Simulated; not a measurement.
Run on TaN (P1, 2 atoms in the cell): relaxation of the atoms.

Method: PBE, PAW files (plane waves).

The change in words: atoms moved at random; relax: default → atoms; relax.f_tol: default → 0.1 eV/Å. Reference geometry:
```
CELL_PARAMETERS angstrom
      0.00000     2.22260     2.22260
      2.22260     0.00000     2.22260
      2.22260     2.22260     0.00000
ATOMIC_POSITIONS crystal
  Ta 0.50000 0.50000 0.50000
  N  0.00000 0.00000 0.00000
```

Reference input (self-consistent single point, DFT, PBE, plane waves, PAW files): kpoints.mp_grid.grid = 9 9 9; hamiltonian.xc = pbe; hamiltonian.pseudopotentials = {kind: paw} (an earlier, softer set of the program's PAW files); scf.occupations.method = cold; scf.occupations.width = 0.0073 Ry. This run's input differs from it in these lines:

Input for the program:
```diff
@@ -6,4 +6,4 @@
   atoms:
-    - { symbol: Ta, position_ang: [2.22260300, 2.22260300, 2.22260300] }
-    - { symbol: N, position_ang: [0.00000000, 0.00000000, 0.00000000] }
+    - { symbol: Ta, position_ang: [2.20886731, 2.23154675, 2.23087553] }
+    - { symbol: N, position_ang: [0.01373569, -0.00894375, -0.00827253] }
 kpoints:
@@ -15,2 +15,4 @@
   occupations: { method: cold, width: 0.0073 Ry }
+relax:
+  f_tol: 0.1
 output:
```

The program printed (abridged):

```
   [... SCF lines of the steps left out ...]
relax step   1: F+E_penalty+E_count = -10318.90166706 eV  Δ(F+E_penalty+E_count) = +0.000e0 eV  max|allowed force component| = 1.929e-1 eV/Å  Δτ_max = 0.0000 Å  (5 SCF iters, dr2 threshold 1.00e-4 eV, accepted)
relax step   2: F+E_penalty+E_count = -10318.90445149 eV  Δ(F+E_penalty+E_count) = -2.784e-3 eV  max|allowed force component| = 1.238e-1 eV/Å  Δτ_max = 0.0066 Å  (4 SCF iters, accepted)
relax step   3: F+E_penalty+E_count = -10318.90640126 eV  Δ(F+E_penalty+E_count) = -1.950e-3 eV  max|allowed force component| = 2.043e-3 eV/Å  Δτ_max = 0.0120 Å  (4 SCF iters, accepted)
Stability not checked (fill_not_monotonic)
Free energy (F): -10318.906401 eV
Internal energy: -10318.906577 eV  (E = F + TS)
E sigma→0 (E₀):  -10318.906460 eV
Entropy (-TS):   0.000176 eV (0.088 meV/atom)
Fermi energy:    20.738696 eV
--- Forces (eV/Å), atoms counted from 1 ---
  atom   1  Ta    -0.00111212     0.00203146     0.00204385
  atom   2  N      0.00110915    -0.00202978    -0.00204235
--- Stress (GPa, compression-positive) ---
       -6.318745      -0.000005      -0.000005
       -0.000005      -6.318704       0.000001
       -0.000005       0.000001      -6.318702
  P = ⅓ Tr σ = -6.3187 GPa (-63.187 kbar)
   [... lines left out ...]
--- Relaxed structure (3 steps of the walk, 3 accepted, 0 SCFs on fresh bases) ---
  F+E_penalty+E_count = -10318.90640126 eV   max|allowed force component| = 2.043e-3 eV/Å
  atoms:
    - { symbol: Ta, position: [0.4999203373961244, 0.5000161301791314, 0.5000166561974918] }
    - { symbol: N, position: [7.966260387567193e-5, -1.613017913142708e-5, -1.665619749199415e-5] }
```

The run converged. 

Summary of the result:
- Free energy E − TS (on the zero of these files) = -10318.9064 eV
- Fermi level (on the code's own zero) = 20.74 eV
- Pressure = -6.32 GPa
- Largest force (vector length) = 0.003 eV/Å
- Relaxation steps = 3

The starting cell comes from a database of computed structures (which also holds hypothetical and non-ambient phases and stackings), without a prior relaxation at this level. Its lattice was rescaled by a random factor within 2.5 % of one. For this run, on top of that: atoms moved at random. Spin polarisation is off. The program's pressure includes its estimate of the finite-basis (Pulay) stress.

Cost on one core of a shared machine: roughly 60 s.
